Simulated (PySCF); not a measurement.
Gas-phase reaction: HgF2 → Hg + 2 F

Computed with PySCF and rigid-rotor harmonic-oscillator thermochemistry at 1 bar. † marks an energy on the PBE0/def2-TZVP geometry and frequencies. Open shells (unrestricted): F (multiplicity 2, electronic degeneracy 6); the rest are closed-shell singlets. Spin-orbit splitting is ignored; it lowers the true energy and changes the entropy of F. Hg: scalar-relativistic def2 core potential, no spin-orbit coupling. The harmonic model lacks anharmonicity and excited electronic states, which grow with temperature; levels with a mode under 35 cm⁻¹ are left out.

ΔH° and ΔS° at 298 K: BLYP/def2-TZVP† 526 kJ, 231 J/K; HF/def2-TZVP† 230 kJ, 231 J/K; M06-2X/def2-TZVP† 501 kJ, 231 J/K.

**Question.** With the heat capacities included, give log10 K (1 bar) at 500, 600, 800, 1600, 2500 K from BLYP/def2-TZVP†, HF/def2-TZVP†, M06-2X/def2-TZVP†.

**Answer.** 
```
T (K)  BLYP/def2-TZVP†  HF/def2-TZVP†  M06-2X/def2-TZVP†
-----  ---------------  -------------  -----------------
500              -42.9          -11.9              -40.2
600              -33.7           -7.9              -31.5
800              -22.2           -2.8              -20.5
1600              -4.9            4.8               -4.1
2500               1.3            7.5                1.8
```
